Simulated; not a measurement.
# Static equation of state of random alloy of the zinc-blende GaP-InP line, x = 0.625 (64 atoms)

The cell holds 64 atoms: 12 Ga, 32 P and 20 In. Its edges and angles: a = 11.692 Å, b = 11.698 Å, c = 11.693 Å, α = 90.0°, β = 90.0°, γ = 90.0°. It derives from GaP and InP. The starting structure: Zinc-blende GaP-InP: 64 atoms, 20 of 32 Ga sites given to In at random, cell and internal coordinates interpolated linearly between the end members (Vegard's rule); not relaxed, displaced by a Gaussian of 0.02 Å. Lattice constants are starting values near those of PBE.

Calculated with an electronic-structure code: Kohn-Sham DFT, RPBE, PAW (set soft_2), plane waves; cutoff 420 eV, Γ point, fixed occupations. Cell and atoms were relaxed first, to V0 = 24.990 Å³ an atom at a residual P0 = 0.000 GPa. The cell was then scaled evenly, and the atoms were relaxed at each volume.

| volume (Å³/atom) | pressure (GPa) |
| --- | --- |
| 22.491 | 8.158 |
| 23.490 | ? |
| 24.240 | 2.003 |
| 25.739 | -1.691 |
| 26.489 | -3.094 |

**Question.** Fit the third-order Birch–Murnaghan equation to the rows given and interpolate to the withheld row.

Worked fit:

Take the Eulerian strain f = ½[(V0/V)^(2/3) − 1] and the normalised pressure F = (P − P0) / [3f(1 + 2f)^(5/2)]. The third-order Birch–Murnaghan equation is then the line F = B0 + (3/2)B0(B′ − 4) f, so u = f and v = F.

| u = f | v = F (GPa) |
| --- | --- |
| 0.0363831 | 62.7063 |
| 0.0102565 | 61.8650 |
| -0.00975643 | 60.6789 |
| -0.0190505 | 59.6520 |

With n = 4: mean u = 0.00445818, mean v = 61.2255, Σ(u − ū)² = 0.0018075, Σ(u − ū)(v − v̄) = 0.095744. Slope b = 0.095744 / 0.0018075 = 52.970; intercept a = v̄ − b ū = 60.989.

So B0 = a = 61.0 GPa and B′ = 4 + 2b/(3a) = 4.58. At the withheld volume f = 0.02106, F = a + b f = 62.10 GPa, and P = P0 + 3f(1 + 2f)^(5/2) F.

Prediction at 23.490: 4.349 GPa. The run gave 4.339 GPa, so the fit is high by 0.011 GPa (0.25 % of the value).

B′ = 4.6 lies in the range of 3 to 6 that is common for dense crystals. Among the rows given, the largest miss of the fit is at 22.491, by 0.027 GPa (0.24 % of the range of the table).

Limits: Static cells at zero temperature; the cell shape is held. The program notes that the SCF threshold of these relaxations is loose for the stress. Only the Γ point is sampled, in a cell whose shortest periodic width is 12 Å.

Measured cost of this study's runs, whether or not they are used above (RPBE, In5Ga3P8, 64 atoms, k-mesh 1×1×1, cutoff 420 eV), all on 4 threads of Arm Neoverse V1, shared host:

| run | runs | wall time |
| --- | --- | --- |
| SCF and DOS | 1 | 26 s |
| relaxation of atoms | 5 | 33 to 57 s each |

[Hosts, paths, dates, database ids (printed as entryN), source tags and the programs' standing remarks are cut or masked in the printed files.]
